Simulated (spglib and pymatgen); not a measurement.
## KB3O5: one structure

KB3O5: monoclinic, a = 9.7021 Å, b = 8.8502 Å, c = 9.1910 Å, α = 90.00°, β = 104.15°, γ = 90.00°.

Question: Give the spacings of the planes (-1 1 3) and (122) and the angle between them.

Answer: d(-1 1 3) = 2.888 Å, d(122) = 2.835 Å, angle between normals 40.6°; both lie in the zone [-4 5 -3].

Question: Compute d for (-2 1 3) and (210) and their interplanar angle.

Answer: d(-2 1 3) = 2.709 Å, d(210) = 4.154 Å, angle between normals 99.7°; both lie in the zone [-3 6 -4].

Question: Compute d for (0 3 -2) and (-2 1 1) and their interplanar angle.

Answer: d(0 3 -2) = 2.460 Å, d(-2 1 1) = 4.121 Å, angle between normals 75.5°; both lie in the zone [546].

The structure is the DFT-relaxed one (GGA, GGA+U or r2SCAN) of Materials Project entry mp-1196090. Analysis: spglib and pymatgen, 0.01 Å.
